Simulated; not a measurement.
Related cells compared by their band gap.

Cell A: Al2O3 (corundum, R-3c), 10 atoms in the cell, the relaxed perfect crystal repeated, atoms not moved again, k-point mesh 8×8×8 on the run's own vectors.

Cell B: a supercell of 10 sites of Al2O3 (corundum, R-3c) with one empty O site amid 4 Al; spin state with PBE: run without spin, k-point mesh 8×8×8.
```
Al4O5
1.0
    5.18031    -0.00045    -0.00031
    2.94944     4.25869    -0.00031
    2.94944     1.54487     3.96860
Al O
4 5
Direct
  0.14785   0.14337   0.14969
  0.85226   0.83969   0.87305
  0.35663   0.35215   0.35031
  0.66031   0.64774   0.62695
  0.05558   0.44442   0.75000
  0.24439   0.95111   0.55487
  0.74957   0.05935   0.44397
  0.54889   0.25561   0.94513
  0.44065   0.75043   0.05603
```

Cell C: SiO2 (quartz, P3₂21), 9 atoms in the cell, the relaxed perfect crystal repeated, atoms not moved again, k-point mesh 7×7×6 on the run's own vectors.

Cell D: a supercell of 9 sites of SiO2 (quartz, P3₂21) with one empty O site amid 2 Si; spin state with PBE: run without spin, k-point mesh 7×7×6.
```
O5Si3
1.0
    5.01967     0.00000     0.00000
   -2.50983     4.34716     0.00000
    0.00000     0.00000     5.50971
Si O
3 5
Direct
  0.03893   0.55134   0.34965
  0.51605   0.49947   0.99402
  0.46410   0.97654   0.63839
  0.25879   0.45219   0.19762
  0.56338   0.75683   0.79050
  0.77715   0.23828   0.49400
  0.39447   0.17295   0.84652
  0.84259   0.62096   0.14146
```

Cell E: SnO2 (rutile, P4₂/mnm), 12 atoms in the cell, the relaxed perfect crystal repeated, atoms not moved again, k-point mesh 6×6×5 on the run's own vectors.

Cell F: a supercell of 12 sites of SnO2 (rutile, P4₂/mnm) with one empty O site amid 3 Sn; spin state with PBE: run without spin, k-point mesh 6×6×5.
```
CELL_PARAMETERS angstrom
      4.82730     0.00000     0.00000
      0.00000     4.82730     0.00000
      0.00000     0.00000     6.47595
ATOMIC_POSITIONS crystal
  Sn 0.00490 0.00490 0.00000
  Sn 0.49381 0.49381 0.24478
  O  0.70026 0.70026 0.00000
  O  0.81188 0.19737 0.24892
  O  0.19737 0.81188 0.24892
  Sn 0.99406 0.99406 0.50000
  Sn 0.49381 0.49381 0.75522
  O  0.30176 0.30176 0.50000
  O  0.68729 0.68729 0.50000
  O  0.81188 0.19737 0.75108
  O  0.19737 0.81188 0.75108
```

Computed with an electronic-structure code (plane waves, PAW), its PAW set soft_1, cutoff 420 eV, 500 eV for r2SCAN. The structures are at rest with PBE, within the held lattices; other levels are single points on them. Neutral cells; Fermi-Dirac smearing of at most 0.05 eV in the solids, energies taken to zero width. The lattices are those relaxed with PBE, so at other levels the solids can be strained, which adds to the spread. The structures are the rest points that the relaxations reached, not proven lowest. Spin-orbit coupling is left out. No correction for cell size. A dispersion term ran beside these levels; it doesn't touch the electrons. Gaps are highest filled to lowest empty Kohn-Sham level on the run's k-point mesh, states of defects and surfaces included; edges off the mesh make the true gap smaller, and under 0.08 eV counts as none; a gap is called direct where the least direct separation is within 0.02 eV of it.

Task: What does r2SCAN give for the band gap of each cell (eV)?

Result: 
| system | r2SCAN |
|---|---|
| A | 6.74 |
| B | 3.36 |
| C | 6.33 |
| D | 4.71 |
| E | 1.34 |
| F | 0.68 |

With r2SCAN the value is lowest for F and highest for A.

Task: Does the picture change with the functional?

Result: 
```csv
system,PBE
A,5.86
B,2.89
C,5.69
D,4.14
E,0.68
F,0.43
```

With PBE the value is lowest for F and highest for A.

The program is a quantum-chemistry and plane-wave code.
